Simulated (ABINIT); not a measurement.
ABINIT 10.0.3, DFT, PBE, plane waves, JTH v2.0 PBE PAW: Cs2H6Pt (from the phase in space group 225, mp-643243) (H6Cs2Pt), 9 atoms. Basis and mesh were picked for this test and aren't claimed converged.

```yaml
cell: 6.34, 6.34, 6.34 Å; 60, 60, 60°
task: scf
ecut: 25 Ha
pawecutdg: 50 Ha
nband: 24
k mesh (ngkpt): 4×4×4
shiftk: 0×0×0
nstep: 100
tolvrs: 1e-09
occopt: 7
tsmear: 0.002 Ha
prtwf: 0
prtden: 0
paral_kgb: 1
ranks over k-points and spins (np_spkpt): 2
ranks over bands (npband): 1
ranks over FFT planes (npfft): 1
bands a rank in one block (bandpp): 24
wfoptalg: 114
nline: 4 (default)
kptopt: 1 (default)
k-points after symmetry: 8
bands: 24
symmetry_operations: 48
```

Settings of this run: diemac = 12, iprcel = 0, iscf = 12, dielng = 1.07748; 2 ranks.

```
iteration  deltaE (Ha)     residm      nres2
---------  -----------  ---------  ---------
1           -7.166E+01  1.175E-03  4.984E+01
2            6.759E-02  2.447E-05  6.291E+00
3            1.545E-02  2.324E-04  8.335E+00
4            3.587E-03  1.864E-05  5.398E+00
5            2.834E-03  7.244E-06  4.994E+00
6            1.835E-03  1.436E-05  4.014E+00
7            1.890E-03  7.801E-06  3.469E+00
8            1.413E-03  1.192E-05  2.892E+00
9            1.369E-03  6.096E-06  2.482E+00
10           1.049E-03  8.119E-06  2.099E+00
11           9.701E-04  7.072E-06  1.802E+00
12           7.678E-04  6.503E-06  1.535E+00
13           6.895E-04  4.256E-06  1.320E+00
14           5.629E-04  4.001E-06  1.127E+00
…                    …          …          …
51           1.189E-06  1.679E-08  3.943E-03
52           2.449E-06  1.232E-08  3.382E-03
53           7.764E-07  1.233E-08  2.902E-03
54           1.892E-06  9.148E-09  2.489E-03
55           4.881E-07  9.148E-09  2.135E-03
56           1.473E-06  6.792E-09  1.831E-03
57           2.856E-07  6.790E-09  1.571E-03
58           1.151E-06  5.040E-09  1.347E-03
…                    …          …          …
93          -2.886E-08  2.501E-11  6.162E-06
94           3.231E-08  1.989E-11  5.280E-06
95          -2.512E-08  1.843E-11  4.525E-06
96           2.735E-08  1.487E-11  3.878E-06
97          -2.181E-08  1.359E-11  3.324E-06
98           2.321E-08  1.115E-11  2.849E-06
99          -1.890E-08  9.990E-12  2.442E-06
100          1.971E-08  8.359E-12  2.092E-06
```

It was not converged within nstep = 100 iterations.

Question: Which change of settings makes this cycle converge?

Answer: Several could match; the one computed here: iscf = 14 (18 SCF iterations), all else kept. With more settings changed, the fewest of all runs of this system: diemac = 1, iscf = 17 (default), npulayit = 7 (default), diemix = 0.7 (default) (10). Counts are of single runs.
